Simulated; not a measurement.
Species: Si2H, charge 0, multiplicity 2. It need not be the lowest isomer of its formula. 
Geometry from a B3LYP-D3(BJ)/def2-TZVP optimisation:
```xyz
3

Si     0.0000     0.0000    -1.1562
Si     0.0000     0.0000     0.9798
H      0.0000     0.0000     2.4697
```
Charge 0, spin multiplicity 2.

Wanted: atomisation energy (electronic, to ground-state atoms), in kcal/mol. Cores are frozen in the correlated levels unless marked. UHF or UKS for open shells. No spin-orbit coupling. Non-relativistic. The coupled-cluster limit lacks core correlation, which all-electron functionals hold. CBS marks a two-point X^-3 extrapolation of the correlation energy; Hartree-Fock from the larger set.

| level | program | atomisation energy (kcal/mol) |
|---|---|---|
| PBE-D4/def2-TZVPD | unnamed code + dftd4 | 147.8 |

**Question.** Predict the CCSD(T)/CBS(def2-TZVPPD,def2-QZVPPD) result.

**Answer.** 142.0 kcal/mol, so PBE-D4/def2-TZVPD differs from it by 5.8 kcal/mol.
